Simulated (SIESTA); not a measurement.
# Parameter sweep on Ru (P-1, 2 atoms in the cell)

```yaml
crystal:
  lattice:
    - [2.70783, 0.00000, 0.00000]
    - [-1.35391, 2.34505, 0.00000]
    - [0.00000, 0.00000, 4.26810]
  atoms:
    - { symbol: Ru, position: [0.33554, 0.66488, 0.24988] }
    - { symbol: Ru, position: [0.66446, 0.33511, 0.75012] }
```

Base run A: GGA PBE, numerical atomic orbitals TZP, PseudoDojo PBE standard norm-conserving potentials (rewritten from UPF to PSML) run with SIESTA, self-consistent single point.

Its settings: XC.functional = GGA; XC.authors = PBE; potentials = PseudoDojo PBE standard; PAO.BasisSize = TZP; PAO.EnergyShift = 0.01 Ry; MeshCutoff = 350 Ry; kgrid.MonkhorstPack = 11 11 6; OccupationFunction = FD; ElectronicTemperature = 0.1 eV; MaxSCFIterations = 150; SCF.Mixer.Method = Pulay; SCF.Mixer.Weight = 0.25; SCF.Mixer.History = 8; SCF.DM.Tolerance = 1.0E-04.

The starting cell comes from a database of computed structures (which also holds hypothetical and non-ambient phases and stackings), without a prior relaxation at this level. Its atoms were displaced at random from the sites of space group no. 194. Spin polarisation is off. Values carry the incompleteness of an atom-centred basis. In the base run, with a pressure of about 5 GPa the cell is away from its equilibrium volume at this level.

Run A gave: pressure (GPa) 5.43; largest force (eV/Å) 0.129.

Runs:
- B: XC.functional: GGA → LDA; XC.authors: PBE → PW92; pseudopotentials: PseudoDojo PBE standard → PseudoDojo LDA standard [LDA PW92]
- C: XC.authors: PBE → PBEsol; pseudopotentials: PseudoDojo PBE standard → PseudoDojo PBEsol standard [GGA PBEsol]
- D: XC.authors: PBE → RPBE [GGA RPBE]
- E: XC.authors: PBE → revPBE [GGA revPBE]
- F: XC.authors: PBE → BLYP [GGA BLYP]
- G: XC.authors: PBE → WC [GGA WC]
- H: XC.functional: GGA → VDW; XC.authors: PBE → LMKLL [VDW LMKLL]
- I: XC.functional: GGA → VDW; XC.authors: PBE → BH [VDW BH]

Problem. What does run H change against A?

Solution. The pressure goes from 5.43 to 30.72 GPa and the largest force goes from 0.129 to 0.144 eV/Å.

Problem. What does run E change against A?

Solution. The pressure goes from 5.43 to 8.34 GPa and the largest force goes from 0.129 to 0.136 eV/Å.

```json
[
 {"run": "A", "pressure (GPa)": "5.43", "largest force (eV/Å)": "0.129"},
 {"run": "B", "pressure (GPa)": "-11.03", "largest force (eV/Å)": "0.128"},
 {"run": "C", "pressure (GPa)": "-5.48", "largest force (eV/Å)": "0.123"},
 {"run": "D", "pressure (GPa)": "9.45", "largest force (eV/Å)": "0.146"},
 {"run": "E", "pressure (GPa)": "8.34", "largest force (eV/Å)": "0.136"},
 {"run": "F", "pressure (GPa)": "20.97", "largest force (eV/Å)": "0.139"},
 {"run": "G", "pressure (GPa)": "-2.85", "largest force (eV/Å)": "0.128"},
 {"run": "H", "pressure (GPa)": "30.72", "largest force (eV/Å)": "0.144"},
 {"run": "I", "pressure (GPa)": "-3.26", "largest force (eV/Å)": "0.124"}
]
```
